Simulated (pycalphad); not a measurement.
An equivalent pycalphad script:

```python
from pycalphad import Database, equilibrium, calculate, variables as v
import numpy as np
db = Database('COST507.tdb')
comps = ['AL', 'ZR', 'VA']
phases = ['AL2ZR', 'AL2ZR3', 'AL3ZR', 'AL3ZR2', 'AL3ZR5', 'AL4ZR5', 'ALZR', 'ALZR2', 'ALZR3', 'BCC_A2', 'FCC_A1', 'HCP_A3', 'LIQUID', 'OMEGA']
eq = equilibrium(db, comps, phases, {v.X('ZR'): 0.4705, v.T: np.arange(2350, 499, -100), v.P: 101325, v.N: 1}, output=['HM', 'SM'])
```

CALPHAD calculation (pycalphad, COST 507 light-alloy database (1999)), 1 atm. The database dates from 1999; later assessments differ in places, in temperatures and in the compounds included. Phase fractions are per mole of atoms. Kinetics are ignored, which matters at the lower temperatures.

Results at three of the temperatures:

```
T = 2350.00 K, P = 101325 Pa, N = 1 mol of atoms
G = -195347 J/mol, H = 50510 J/mol, S = 104.62 J/(mol K)  (SER reference)
chemical potentials (J/mol): Al -183632, Zr -208531
phase             fraction      x(Al)      x(Zr)
LIQUID              1.0000     0.5295     0.4705
```

```
T = 1850.00 K, P = 101325 Pa, N = 1 mol of atoms
G = -145135 J/mol, H = 32324 J/mol, S = 95.92 J/(mol K)  (SER reference)
chemical potentials (J/mol): Al -136998, Zr -154291
phase             fraction      x(Al)      x(Zr)
LIQUID              1.0000     0.5295     0.4705
```

```
T = 1250.00 K, P = 101325 Pa, N = 1 mol of atoms
G = -99713 J/mol, H = -16415 J/mol, S = 66.64 J/(mol K)  (SER reference)
chemical potentials (J/mol): Al -102587, Zr -96479
phase             fraction      x(Al)      x(Zr)
ALZR                0.7050     0.5000     0.5000
AL3ZR2              0.2950     0.6000     0.4000
```

Changes of the phase set, refined by bisection:

```json
[
 {"T (°C)": "1563.9", "phases above": "liquid", "phases below": "AL3ZR2 + liquid"},
 {"T (°C)": "1492.2", "phases above": "AL3ZR2 + liquid", "phases below": "AL3ZR2 + AL4ZR5"},
 {"T (°C)": "1256.3", "phases above": "AL3ZR2 + AL4ZR5", "phases below": "AL3ZR2 + ALZR"}
]
```

Database names, with the compositions (at.%) that they take in these runs: AL3ZR2: Al 60 Zr 40; AL4ZR5: Zr 56 Al 44; ALZR: Al 50 Zr 50.
